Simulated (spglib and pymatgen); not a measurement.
Total pair distribution g(r) of the ideal crystal, all pairs weighted alike, broadened by a Gaussian of σ = 0.08 Å:

```
r (Å) | g(r)
      2.1 |  0.00
      2.2 |  0.01
      2.3 | # 0.15
      2.4 | ####### 1.06
      2.5 | ############ 1.80
      2.6 | ####### 1.09
      2.7 | #### 0.57
      2.8 | #### 0.64
      2.9 | ########### 1.69
      3.0 | ############################## 4.50
      3.1 | ############################# 4.27
      3.2 | ########### 1.69
      3.3 | #### 0.54
      3.4 | ## 0.37
      3.5 | ### 0.51
      3.6 | ##### 0.76
      3.7 | ###### 0.87
      3.8 | #### 0.62
      3.9 | ## 0.35
      4.0 | ## 0.33
      4.1 | #### 0.67
      4.2 | ######### 1.40
      4.3 | ########### 1.67
      4.4 | ###### 0.86
      4.5 | # 0.20
      4.6 |  0.03
      4.7 | # 0.16
      4.8 | #### 0.62
      4.9 | ####### 1.06
      5.0 | ######## 1.17
      5.1 | ######## 1.25
      5.2 | ########## 1.56
      5.3 | ########## 1.50
      5.4 | ########## 1.44
      5.5 | ######### 1.42
      5.6 | ########### 1.71
      5.7 | ######### 1.35
      5.8 | ###### 0.88
      5.9 | ###### 0.83
      6.0 | ##### 0.75
```

Question: Which structure gives this pair distribution?
A. Y3Si3Pd2, Cmcm (No. 63), a = 4.2509 Å, b = 10.4183 Å, c = 14.1873 Å, α = β = γ = 90.00°
B. Y(SiPd)2, I4/mmm (No. 139), a = b = 4.1383 Å, c = 9.9233 Å, α = β = γ = 90.00°
C. YSi3Ir, I4mm (No. 107), a = b = 4.1758 Å, c = 9.7841 Å, α = β = γ = 90.00°
D. Y(SiIr)2, I4/mmm (No. 139), a = b = 4.0681 Å, c = 9.9257 Å, α = β = γ = 90.00°

Answer: A, Y3Si3Pd2, Cmcm (No. 63), a = 4.2509 Å, b = 10.4183 Å, c = 14.1873 Å, α = β = γ = 90.00°

Other candidates: Y(SiPd)2, DFT-relaxed, Materials Project mp-4822; Y(SiIr)2, DFT-relaxed, Materials Project mp-4653; YSi3Ir, DFT-relaxed, Materials Project mp-1068587.

The structure is the DFT-relaxed one (GGA, GGA+U or r2SCAN) of Materials Project entry mp-14244. Analysis: spglib and pymatgen, 0.01 Å.
